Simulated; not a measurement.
Final energies of [C4H5Si]+ in kcal/mol relative to the state "singlet", each level at its own relaxed geometry (unnamed code in def2-TZVP; open shells unrestricted; singlets unrestricted at PBE, unrestricted at r2SCAN, unrestricted at B3LYP (VWN5), unrestricted at PBE0). An optimiser finds the nearest stationary point, so a lower structure may exist.

The multiplicity alone is fixed; the levels may sit in different spatial states of the open shells.

The structure taken as zero, at PBE0/def2-TZVP:

```xyz
10

C      0.5106    -0.9388    -0.6591
C     -0.6531    -1.3711    -0.2865
C     -1.1870     0.0158    -0.1984
C     -0.3598     0.9953     0.2667
Si     1.4105     0.3914     0.3791
H     -1.1774    -2.3126    -0.1915
H     -2.1398     0.2153    -0.6862
H     -0.6536     2.0343     0.1380
H      2.3501     1.2489    -0.3572
H      1.8994    -0.2783     1.5952
```
Charge +1, spin multiplicity 1.

| state | ends at PBE0 as | PBE | r2SCAN | B3LYP (VWN5) | PBE0 |
|---|---|---|---|---|---|
| singlet | bonds of the start (C1) | 0.0 | 0.0 | 0.0 | 0.0 |
| triplet | bonds of the start (Cs) | 12.4 | 6.3 | 9.1 | ? |

### Question
Estimate the withheld PBE0 energies.

### Answer

- triplet, PBE0: 8.2
